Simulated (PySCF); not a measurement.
[Nb(OH)5], neutral singlet in the gas phase. 

Cartesian coordinates (Å):
```xyz
11

Nb     0.0941     0.0034    -0.1329
O      1.3800    -1.1092     0.6936
H      1.7634    -1.7750     1.2705
O      0.9459     1.6349     0.3756
H      0.4923     2.4742     0.2175
O      0.4730    -0.6025    -1.9035
H     -0.0983    -0.3225    -2.6316
O     -1.2618    -0.8483     0.9834
H     -0.9308    -1.5300     1.5828
O     -1.4649     0.9583    -0.7459
H     -2.3624     0.8151    -0.4196
```
Charge 0, multiplicity 1.

All levels are single points at this geometry (r2SCAN-D4/def2-SVP); Pople sets use spherical d functions. Orbital energies aren't observables, and empty levels follow the basis.

PBE-D3(BJ)/def2-TZVP in PySCF gives gap (eV) = 4.51.

Problem. Estimate the gap (eV) from each of these levels: TPSSh-D3(BJ)/def2-TZVP in PySCF; B3LYP/6-311+G** (LANL2DZ on Nb) in PySCF; B3LYP/6-31G* (LANL2DZ on Nb) in PySCF; SVWN5/6-31G* (LANL2DZ on Nb) in PySCF; HF/6-31G* (LANL2DZ on Nb) in PySCF.

Solution. 
```csv
level,gap (eV)
TPSSh-D3(BJ)/def2-TZVP in PySCF,5.63
B3LYP/6-311+G** (LANL2DZ on Nb) in PySCF,6.06
B3LYP/6-31G* (LANL2DZ on Nb) in PySCF,6.13
SVWN5/6-31G* (LANL2DZ on Nb) in PySCF,4.28
HF/6-31G* (LANL2DZ on Nb) in PySCF,14.39
```
